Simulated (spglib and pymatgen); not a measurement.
## Sr4Bi2O in I4/mmm

Space group I4/mmm (No. 139); a = b = 5.0353 Å, c = 17.5880 Å, α = β = γ = 90.00°

```
atom  site  symmetry       x       y       z
----  ----  --------  ------  ------  ------
Sr      4e       4mm  0.0000  0.0000  0.1667
Sr      4c      mmm.  0.0000  0.5000  0.0000
Bi      4e       4mm  0.0000  0.0000  0.3609
O       2a     4/mmm  0.0000  0.0000  0.0000
```

Q: Expand the sites to the full conventional cell.

A: 14 atoms, in fractional coordinates:

```
atom       x       y       z
----  ------  ------  ------
Sr    0.0000  0.0000  0.1667
Sr    0.0000  0.0000  0.8333
Sr    0.5000  0.5000  0.3333
Sr    0.5000  0.5000  0.6667
Sr    0.0000  0.5000  0.0000
Sr    0.0000  0.5000  0.5000
Sr    0.5000  0.0000  0.0000
Sr    0.5000  0.0000  0.5000
Bi    0.0000  0.0000  0.3609
Bi    0.0000  0.0000  0.6391
Bi    0.5000  0.5000  0.1391
Bi    0.5000  0.5000  0.8609
O     0.0000  0.0000  0.0000
O     0.5000  0.5000  0.5000
```

Structure: Materials Project mp-1025351, relaxed with DFT. (spglib and pymatgen; tolerance 0.01 Å.)
